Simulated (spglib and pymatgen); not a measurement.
**GdZnAsO structure problem**

```
CELL_PARAMETERS angstrom
      4.00232     0.00000     0.00000
      0.00000     4.00232     0.00000
      0.00000     0.00000     9.02114
ATOMIC_POSITIONS crystal
  Gd 0.00000 0.50000 0.87420
  Gd 0.50000 0.00000 0.12580
  Zn 0.00000 0.00000 0.50000
  Zn 0.50000 0.50000 0.50000
  As 0.00000 0.50000 0.32167
  As 0.50000 0.00000 0.67833
  O  0.00000 0.00000 0.00000
  O  0.50000 0.50000 0.00000
```

Q: Compute the reciprocal basis b1, b2, b3 (a_i·b_j = 2π δ_ij).

A: rows in 1/Å:
```
1.5699  0.0000  0.0000
0.0000  1.5699  0.0000
0.0000  0.0000  0.6965
```

Zone volume 1.717 Å⁻³.

Q: Reduce the Γ-centred 8×8×4 Monkhorst–Pack mesh by symmetry and time reversal: how many points are left?

A: 45 of 256.

Coordinates from mp-1078542 of the Materials Project (computed, not measured). Analysis: spglib and pymatgen, 0.01 Å.
